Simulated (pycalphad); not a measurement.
Computed with pycalphad from the COST 507 light-alloy database (1999), at 1 atm. The database dates from 1999; later assessments differ in places, in temperatures and in the compounds included. Phase fractions are per mole of atoms.

### Question
Give the equilibrium state of Zn-4.48Cu (at.%) at 347 °C.

### Answer
hcp (Zn), fraction 0.737, with 1.4 Cu at.%; hcp, fraction 0.263, with 13.1 Cu at.%.

### Question
Give the equilibrium state of Zn-4.48Cu (at.%) at 427 °C.

### Answer
liquid, fraction 0.758, with 1.8 Cu at.%; hcp, fraction 0.242, with 12.8 Cu at.%.

In Cu-Zn the hcp model also describes the ε phase near CuZn₄.
